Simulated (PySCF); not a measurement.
Precursor series Zr N(CH3)2-Br. Gas-phase values, no solvent. One relaxed conformer stands for each flexible species; it need not be the lowest.

The numbers are results of PySCF with PBE-D3(BJ)/def2-TZVP // PBE-D3(BJ)/def2-SVP, not measurements. All candidates: neutral, multiplicity 1. 

| Property | Result |
|---|---|
| HOMO | -5.26 eV |
| LUMO | -1.20 eV |
| HOMO–LUMO gap | 4.05 eV |

Identify which member has these values.
(A) [Zr(Br)4]
(B) [Zr(N(CH3)2)2(Br)2]
(C) [Zr(N(CH3)2)3(Br)]
(D) [Zr(N(CH3)2)(Br)3]

C, [Zr(N(CH3)2)3(Br)]. The others give [Zr(N(CH3)2)2(Br)2]: -5.63 eV, -2.26 eV, 3.37 eV; [Zr(N(CH3)2)(Br)3]: -6.16 eV, -3.07 eV, 3.09 eV; [Zr(Br)4]: -7.66 eV, -3.63 eV, 4.03 eV
